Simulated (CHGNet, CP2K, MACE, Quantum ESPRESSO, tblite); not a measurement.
# Ti2P3H7NO13 (P2_13) (104 atoms) under volume change, by several methods

Aim: pressure against volume for Ti2P3H7NO13 (P2_13) (104 atoms), with plane waves as the reference.

Results are calculated, not measured.

**1. The structure**

The cell holds 104 atoms (8 Ti, 28 H, 12 P, 4 N and 52 O), with edges of 9.94, 9.94 and 9.94 Å. Recipe: Ti2P3H7NO13, space group P2_13, structure from the Crystallography Open Database, 1 x 1 x 1 conventional cells; positions as listed; bonds to H set to neutron lengths (C-H 1.089, N-H 1.015, O-H 0.983, B-H 1.19 Å) where the listed ones are shorter. Then the atoms were relaxed with MACE MPA-0 medium in the fixed cell.

**2. The reference input**

Quantum ESPRESSO 7.5: Kohn-Sham DFT, PBE, SSSP efficiency 1.3.0 pseudopotentials, plane waves. Its input, pw.in, for the unchanged cell:

```
&control
  calculation = 'scf'
  pseudo_dir = './pseudo'
  outdir = './tmp'
  disk_io = 'none'
  tprnfor = .true.
  tstress = .true.
/
&system
  ibrav = 0
  nat = 104
  ntyp = 5
  ecutwfc = 60
  ecutrho = 480
  nosym = .true.
  occupations = 'smearing'
  smearing = 'fd'
  degauss = 0.003675
/
&electrons
  conv_thr = 5.2e-07
  electron_maxstep = 100
  mixing_beta = 0.2
  mixing_mode = 'local-TF'
  diagonalization = 'david'
/
ATOMIC_SPECIES
Ti 47.867 Ti.upf
H 1.008 H.upf
P 30.974 P.upf
N 14.007 N.upf
O 15.999 O.upf
CELL_PARAMETERS angstrom
9.93840 0.00000 0.00000
0.00000 9.93840 0.00000
0.00000 0.00000 9.93840
ATOMIC_POSITIONS crystal
Ti 0.08971 0.08971 0.08971
Ti 0.41029 0.91029 0.58971
Ti 0.91029 0.58971 0.41029
Ti 0.58971 0.41029 0.91029
[... 98 atom lines left out ...]
O 0.81103 0.81103 0.81103
O 0.68897 0.18897 0.31103
K_POINTS gamma
```

```console
$ OMP_NUM_THREADS=1 mpirun -np 4 pw.x -in pw.in > output.txt
```

Wall time 4.5 min (4 MPI ranks of Intel Xeon 6975P-C (Granite Rapids), shared host); peak memory 2.9 GiB.

It converged with an r.m.s. force component of 0.13 eV/Å and a pressure of 3.6 GPa.

**3. Levels of theory**

Every level solves the same cells as single points. CPU time is summed over a level's finished runs, on a host shared with the other runs, so it is rough; the force column is the median over cells of the r.m.s. difference of force components from the reference.

```
                level                      basis or training data  k-points  runs finished  CPU time  peak memory (GiB)  force difference (meV/Å)
              QE, PBE     plane waves, SSSP efficiency, 60/480 Ry         Γ         3 of 3    56 min                3.0                 reference
CP2K double zeta, PBE  DZVP-MOLOPT-SR, GTH-PBE potentials, 800 Ry         Γ         3 of 3         -                  -                        35
      tblite GFN1-xTB  tight binding with its own dispersion term         Γ         3 of 3         -                  -                       272
        CHGNet r2SCAN           trained on r2SCAN plane-wave data         -         3 of 3         -                  -                       292
    MACE MPA-0 medium          trained on PBE(+U) plane-wave data         -         3 of 3         -                  -                       129
```

The reference's own r.m.s. force component runs from 128 to 329 meV/Å over these cells. MACE MPA-0 medium relaxed the atoms, so in the cells that it relaxed its own forces are small, and its entry isn't an independent test there.

**4. Pressure against volume**

The cell is scaled evenly with fractional positions held. The unchanged volume is 9.439 Å³ an atom. Pressures in GPa:

```csv
level,-3 %,0,+3 %
"QE, PBE",9.93,3.56,-1.90
"CP2K double zeta, PBE",10.00,3.71,-1.69
tblite GFN1-xTB,2.46,-2.61,-6.95
CHGNet r2SCAN,2.19,-2.39,-6.43
MACE MPA-0 medium,9.15,3.10,-2.01
```

Energy less that of the unchanged cell at the same level, in meV an atom:

```csv
level,-3 %,+3 %
"QE, PBE",12.42,-2.02
"CP2K double zeta, PBE",11.98,-1.66
tblite GFN1-xTB,-0.25,8.54
CHGNet r2SCAN,-0.39,7.85
MACE MPA-0 medium,10.67,-0.84
```

**5. Moduli**

From the three volumes nearest the unchanged one: B from the slope of pressure against ln V and from the curvature of the energy, the pressure that the slope of the energy implies, and the volume change at which the printed pressure crosses zero (a dash if it doesn't within the range).

```csv
level,B from pressures (GPa),B from energies (GPa),printed pressure (GPa),pressure from energies (GPa),zero pressure at (%)
"QE, PBE",197.2,196.2,3.56,4.08,+1.9
"CP2K double zeta, PBE",194.9,194.5,3.71,3.86,+2.1
tblite GFN1-xTB,156.8,156.5,-2.61,-2.49,-1.6
CHGNet r2SCAN,143.6,140.7,-2.39,-2.33,-1.6
MACE MPA-0 medium,186.1,185.5,3.10,3.26,+1.8
```

As a check by hand on the reference: from -3 to +3 % the pressure falls by 11.83 GPa while ln V grows by 0.0600, a ratio of 197.1 GPa.

**6. Findings**

The plane-wave reference (PBE) gives a bulk modulus of 197.2 GPa from its pressures, at a volume where its pressure is 3.56 GPa; that pressure crosses zero at +1.9 %. Other programs at PBE: CP2K double zeta, PBE 194.9 GPa (-1 %); its pressure lies +0.15 GPa from the reference's. Learned potentials: CHGNet r2SCAN 143.6 GPa (-27 %) and MACE MPA-0 medium 186.1 GPa (-6 %); their pressures lie -5.94 to -0.46 GPa from the reference's.

Tight binding: tblite GFN1-xTB 156.8 GPa (-20 %); its pressure lies -6.17 GPa from the reference's. The moduli are read at one volume but at unlike pressures, and a cell under tension is as a rule softer than one under compression. Moduli from the energies run from 141 to 196 GPa, within 10 % of those from pressures.

**Limits.** Atoms are held in fractional coordinates, so these moduli are upper bounds to relaxed ones. Three points at finite strain give rough moduli, at the given volume rather than at zero pressure. Pressures at a fixed plane-wave cutoff or in a small atom-centred basis hold some basis error. The reference has no spin polarisation, so moments on Ti can't form in it, and no Hubbard term. The reference samples only Γ, in a cell whose shortest periodic width is 10 Å. The reference isn't exact: its cutoffs and mesh weren't converged further here, and in our tests on small cells the SSSP efficiency potentials stood apart from two norm-conserving sets for C–F bonds most, for P–O and Y–O bonds less. The learned potentials mimic data converged in k, so the sampling error of the reference's coarse mesh counts against them here, while programs on the same mesh share it. Where levels are smeared, the DFT runs use Fermi–Dirac occupations at 580 K (0.05 eV), and energies are free energies.

[Logs are printed without paths, hosts, clocks, repeated set-up lines and the standing remarks that a program may print on its own settings, such as how far it seeks lower states.]

[Hosts, paths, dates, database ids (printed as entryN), source tags and the programs' standing remarks are cut or masked in the printed files.]
